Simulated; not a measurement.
# 1T-CdClI monolayer in a perpendicular field, part 4 of 4

Aim: how the 1T-CdClI monolayer screens a field along its normal, and what the field does to its bands. A positive field points along +c.

Plane-wave DFT, PBE-D4, built-in PAW (the session's first sound run).

So far. Step 19 (Same geometry, cutoff 420 eV, functional HSE06 (run 2)): The dipole is -0.0699 e·Å. Step 21 (Response at this level): The induced dipole is that of a conductor 4.58 Å thick.

## (22) The same run with other settings

This step: plane-wave DFT, PBE-D4, built-in PAW.

A run with a changed input: it repeats the earlier run at 0.1 V/Å with basis.ecutwfc to 14.7 Ry.

File input.yaml:

```yaml
crystal:
  lattice:
    - [4.0729050616, 0.0, 0.0]
    - [-2.0364525308, 3.5272392505, 0.0]
    - [0.0, 0.0, 21.1573609085]
  atoms:
    - { symbol: I, position: [0.6666666667, 0.3333333333, 0.4253838671] }
    - { symbol: Cd, position: [0.0, 0.0, 0.5105027184] }
    - { symbol: Cl, position: [0.3333333333, 0.6666666667, 0.5746161329] }
kpoints:
  mp_grid: { grid: [12, 12, 1] }
  band_path:
    path: [[0, 0, 0], [0.5, 0, 0], [0.33333333, 0.33333333, 0], [0, 0, 0]]
    npoints: 16
hamiltonian:
  xc: pbe
  dispersion: d4
scf:
  occupations: { method: fermi_dirac, width: 0.05 }
  convergence: { dr2_threshold: 1.0e-10 }
efield:
  axis: 3
  dipole_correction: true
  ramp_position: 0.9395
  ramp_width: 0.1035
  amplitude: 0.1
output:
  write_potential: true
  write_density: true
  volumetric_format: npy
basis:
  ecutwfc: "14.7 Ry"
```

The run is started by

```bash
$ dft run input.yaml --threads 4 --pin off --max-ram 6144MiB --backend cpu --events-out ev --progress --plain --runs-dir out
```

Numbers of over 12 decimals in the logs are rounded to 6 here.

The program printed:

```text
Warning: basis.ecutwfc = 200.003689 eV is below the records' recommended 420 eV, and the density's cutoff is lower with it unless basis.ecutrho_ratio is high enough to keep the records' density cutoff: compare with a run at a higher cutoff
[...]
Crystal: 3 atoms, lattice volume = 303.949 Å³
Basis set: ecut = 200.003689 eV, 1981 PW (Γ)
Bands: 27, of which v1, the nominal top of the filled ones, is band 22 counted from 1 (21 counted from 0)
Symmetry: 6 space group operations
[...]
k-points: 19 of 144 (time reversal used)
[...]
SCF iter   1: F=—  HF=-16830.148216 eV  |F-HF|=—  |Δ(HF+E_count)|=         —  Δρ=4.97e-2  dr2=5.58e0  ethr=3.10e-3  p=0.042 e·Å  D=2.50e-2 V/Å  ΔV_dip=-0.53 eV  dr2_dipole=1.34e-4  V_vac-E_F(+/−)=5.32/4.04 eV  ⟨swp⟩=9.2  Hψ=2668  notcnv=0
[...]
SCF iter  11: F=-16827.625813 eV  HF=-16827.625813 eV  |F-HF|=7.28e-12  |Δ(HF+E_count)|=  2.76e-10  Δρ=7.72e-8  dr2=1.94e-11  ethr=1.00e-12  p=0.001 e·Å  D=6.37e-4 V/Å  ΔV_dip=-0.01 eV  dr2_dipole=7.27e-14  V_vac-E_F(+/−)=6.21/4.42 eV  ⟨swp⟩=12.1  Hψ=1582  notcnv=0
WARN: efield: at this solve's end the planar-averaged density reaches 4.27e-5 e/Å³ inside the ramp window [0.8922, 0.0903] (bound 1e-5 e/Å³); by the running means of the window's planes the mean density over a ramp is at most 3.48e-5 e/Å³, which is held to the bound (the quickstart, § The vacuum guard, A window that rings); the window's nearer edge stands 6.72 Å from this solve's nearest atom along the axis. Its free energy, forces, stress, dipole, levels and responses can be off, and this figure does not tell by how much. A short vacuum, a low `basis.ecutwfc` or `basis.ecutrho_ratio` and negative occupations (`scf.occupations.method`) can put density there. [rest of the remark cut]
SCF 1 converged in 11 iterations: F = -16827.625813 eV  dr2 = 1.94e-11
[...]
SCF converged after 11 iterations
Free energy (F): -16827.625813 eV
[...]
Internal energy: -16827.625813 eV  (E = F + TS)
E sigma→0 (E₀):  -16827.625813 eV
Fermi energy:    -1.612936 eV
Dipole field:    D = 0.000636 V/Å  (p = 0.001069 e·Å, saw-weighted, corrected)
Work function:   not extracted (applied field tilts the vacuum); planar V_es + V_field profile in the machine report
[...]
Vacuum region:   at the solve's end the planar-averaged density reaches 4.27e-5 e/Å³ inside the ramp window [0.8922, 0.0903] (bound 1e-5 e/Å³); by the running means of the window's planes the mean density over a ramp is at most 3.48e-5 e/Å³, which is held to the bound (the quickstart, § The vacuum guard, A window that rings)
[...]
--- Band table (eV; the first three rows and the last of 19) ---
  k-point 0: bands = [... 18 lower, -4.6535, -4.3144, -2.8592, -2.8592, -0.4395, 1.9416, 2.4913, 3.3007, ... 1 higher]
  k-point 1: bands = [... 18 lower, -4.6858, -4.2807, -3.1511, -2.9028, -0.2496, 2.2081, 2.5742, 3.3512, ... 1 higher]
  k-point 2: bands = [... 18 lower, -4.7786, -4.2053, -3.7825, -3.0136, 0.1119, 2.5186, 2.7987, 3.4407, ... 1 higher]
  k-point 18: bands = [... 18 lower, -5.6154, -5.2896, -4.2316, -3.7330, 0.3686, 3.4019, 3.9960, 4.7254, ... 1 higher]
```

It took 3.6 s on 4 threads of AMD EPYC 7B13 (Zen 3), shared host; peak memory 0.4 GiB.

```tsv
quantity	this run	earlier run	difference
dipole along the normal (e·Å)	0.001069	-9.14e-5	0.0012
gap along the path (eV)	2.420	2.449	-0.029
smallest direct gap along the path (eV)	2.420	2.449	-0.029
gap on the k-mesh (eV)	2.420	2.449	-0.029
```

What moves beyond 0.01 in its unit (for the dipole 0.5 % and 5e-5 e·Å): dipole along the normal (+0.00116 e·Å), gap along the path (-0.0289 eV), smallest direct gap along the path (-0.0289 eV) and gap on the k-mesh (-0.0289 eV).

With this change the program also warns of density in the ramp of the sawtooth; these numbers are not the system's.

## (23) The same run with other settings

Another changed input: it repeats the earlier run at 0.1 V/Å with basis.ecutwfc to 250 eV and kpoints.mp_grid.shift to [0.5, 0.5, 0.0].

input.yaml: that of step 22 with these lines changed.

```diff
@@ -10,3 +10,3 @@
 kpoints:
-  mp_grid: { grid: [12, 12, 1] }
+  mp_grid: { grid: [12, 12, 1], shift: [0.5, 0.5, 0.0] }
   band_path:
@@ -31,2 +31,2 @@
 basis:
-  ecutwfc: "14.7 Ry"
+  ecutwfc: "250 eV"
```

The program printed:

```text
[...]
Warning: crystal.symmetry: narrowed to the stabiliser of the k-point mesh — unitary ops 6 → 2; excluded 4 operations that carry a point of the 12×12×1 mesh (shift [0.5, 0.5, 0]) off the mesh (the run samples exactly the mesh kpoints.mp_grid names, as under crystal.symmetry.detect: false, and its converged state has the mesh's symmetry, not the crystal's; ε∞, the Born charges and the force constants of a linear response (`dielectric:` by the response, `phonons.method: dfpt`) are averaged over those of the crystal's operations that the state keeps within a tolerance, where `mesh_tensors`, `unaveraged_element` or `gamma_mean_max_change_ev_ang2` stands beside them; [rest of the remark cut]
[...]
Crystal: 3 atoms, lattice volume = 303.949 Å³
Basis set: ecut = 250 eV, 2695 PW (Γ)
Bands: 27, of which v1, the nominal top of the filled ones, is band 22 counted from 1 (21 counted from 0)
Symmetry: 2 space group operations
k-points: 42 of 144 (time reversal used)
[...]
SCF iter   1: F=—  HF=-16848.004190 eV  |F-HF|=—  |Δ(HF+E_count)|=         —  Δρ=1.95e-2  dr2=2.02e0  ethr=3.10e-3  p=0.040 e·Å  D=2.39e-2 V/Å  ΔV_dip=-0.51 eV  dr2_dipole=1.10e-4  V_vac-E_F(+/−)=5.41/4.09 eV  ⟨swp⟩=10.3  Hψ=6508  notcnv=0
[...]
SCF iter  11: F=-16847.395423 eV  HF=-16847.395423 eV  |F-HF|=2.18e-11  |Δ(HF+E_count)|=  1.24e-10  Δρ=7.87e-8  dr2=1.53e-11  ethr=1.00e-12  p=0.000 e·Å  D=1.16e-4 V/Å  ΔV_dip=-0.00 eV  dr2_dipole=4.13e-13  V_vac-E_F(+/−)=5.93/4.11 eV  ⟨swp⟩=11.4  Hψ=3884  notcnv=0
SCF 1 converged in 11 iterations: F = -16847.395423 eV  dr2 = 1.53e-11
[...]
SCF converged after 11 iterations
Free energy (F): -16847.395423 eV
[...]
Internal energy: -16847.395423 eV  (E = F + TS)
E sigma→0 (E₀):  -16847.395423 eV
Fermi energy:    -1.403676 eV
Dipole field:    D = 0.000116 V/Å  (p = 0.000194 e·Å, saw-weighted, corrected)
Work function:   not extracted (applied field tilts the vacuum); planar V_es + V_field profile in the machine report
[...]
--- Band table (eV; the first three rows and the last of 42) ---
  k-point 0: bands = [... 18 lower, -4.5728, -4.1961, -2.8972, -2.7018, -0.0753, 2.2666, 2.7438, 3.5150, ... 1 higher]
  k-point 1: bands = [... 18 lower, -4.6691, -4.1277, -3.4695, -2.8241, 0.2607, 2.6559, 2.8807, 3.5425, ... 1 higher]
  k-point 2: bands = [... 18 lower, -4.8149, -4.2014, -3.9300, -2.9815, 0.5128, 2.5566, 3.2306, 3.8721, ... 1 higher]
  k-point 41: bands = [... 18 lower, -5.1002, -4.8680, -3.6799, -3.2187, -0.0016, 2.5686, 3.9220, 4.3399, ... 1 higher]
```

Elapsed: 5.5 s, on 4 threads; peak memory 0.53 GiB.

```tsv
quantity	this run	earlier run	difference
dipole along the normal (e·Å)	1.94e-4	-9.14e-5	2.9e-4
gap along the path (eV)	2.444	2.449	-0.0050
smallest direct gap along the path (eV)	2.444	2.449	-0.0050
gap on the k-mesh (eV)	2.507	2.449	0.059
```

What moves beyond 0.01 in its unit (for the dipole 0.5 % and 5e-5 e·Å): gap on the k-mesh (+0.0586 eV) and dipole along the normal (+0.000286 e·Å).

The change shows in the results, which are not taken further.

## (24) Results

| Quantity | Value |
| --- | --- |
| gap without field | 2.42 eV |
| ionisation energy, upper face | 6.50 eV |
| electron affinity, upper face | 4.07 eV |
| step between the vacuum levels | 0.471 eV |
| equivalent conductor thickness, atoms held | 4.70 Å |
| equivalent conductor thickness, LDA | 4.72 Å |
| equivalent conductor thickness, PBE | 4.70 Å |
| equivalent conductor thickness, r2SCAN | 4.60 Å |
| equivalent conductor thickness, HSE06 | 4.58 Å |

What this shows: The induced dipole equals that of a perfect conductor 4.70 Å thick, while the outer atoms lie 3.16 Å apart; an out-of-plane ε follows only once a thickness t is chosen, by 1 − 1/ε = 4.70 Å / t. The two faces differ: the vacuum level above lies 0.47 eV higher than the one below. The gap goes from 2.42 eV to 2.53 eV at 0.5 V/Å. Across the functionals the thickness runs from 4.58 to 4.72 Å; those runs use a coarser k-mesh, so they are to be compared with each other. With the field reversed the gap is 2.35 eV at -0.3 V/Å. Semilocal functionals give gaps that are too small, and excitons are not included. Spin-orbit coupling is left out, which matters for the bands of elements this heavy.

[Logs are printed without paths, hosts, clocks, repeated set-up lines and the standing remarks that a program may print on its own settings, such as how far it seeks lower states.]

[Hosts, paths, dates, database ids (printed as entryN), source tags and the programs' standing remarks are cut or masked in the printed files.]

[Maps of the electrostatic potential energy from the program leave out the sawtooth potential of an applied field or a dipole correction, so their vacuum need not be flat; planar profiles and work functions include it.]
